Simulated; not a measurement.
The compound is VS2 (1T sheet).

The cell holds 3 atoms: 1 V and 2 S. Its edges and angles: a = 3.098 Å, b = 3.098 Å, c = 29.382 Å, α = 90.0°, β = 90.0°, γ = 120.0°. Vacuum lies along c.

```xyz
3
Lattice="0.0000 2.1907 2.1907 2.1907 -2.1907 0.0000 16.9635 16.9635 -16.9635" Properties=species:S:1:pos:R:3
V     5.4244    5.4244   -5.4244
S     7.7266    5.5360   -5.5360
S     5.3129    5.3129   -3.1223
```

The structure was relaxed with LDA. The structure was generated from a model, not taken from a measurement. The runs that relaxed it are not among those shown. The program's search for lower electronic states was switched off, so nothing shows that the state found is the lowest. PAW set soft_2, made with PBE.

A constrained-RPA run (non-magnetic LDA; V t2g + anion p, bands v7 to c2, 6×6×1 mesh, medium accuracy) builds 9 functions on bands 8.2 eV wide, with 13.0 electrons in the window. The bare on-site interaction is 17.3 eV and the bare J 0.62 eV.

Q: What U and J survive the screening?

On the V t2g shell, U = 5.05 eV (29 % of the bare value), U′ = 4.06 eV, J = 0.49 eV.

The parent state is non-magnetic and the interaction static (zero frequency); U depends on the window and the orbitals, so it belongs to this model alone. A window that holds the anion p bands defines a model with explicit ligands; its U belongs to that model and is not the U of DFT+U.

Measured cost: 80 s on 8 threads of Arm Neoverse V2, shared host (SCF and constrained RPA, LDA, VS2, 3 atoms, k-mesh 12×12×1, cutoff 420 eV, screening k-mesh 6×6×1).

[Paths, hosts, dates, memory and timing lines, banners, echoed tables and standing remarks are left out of the program output.]

[Logs are printed without paths, hosts, clocks, repeated set-up lines and the standing remarks that a program may print on its own settings, such as how far it seeks lower states.]

[Runs of the session that timed out or met a known fault of the program may be left out.]

[Hosts, paths, dates, database ids (printed as entryN), source tags and the programs' standing remarks are cut or masked in the printed files.]
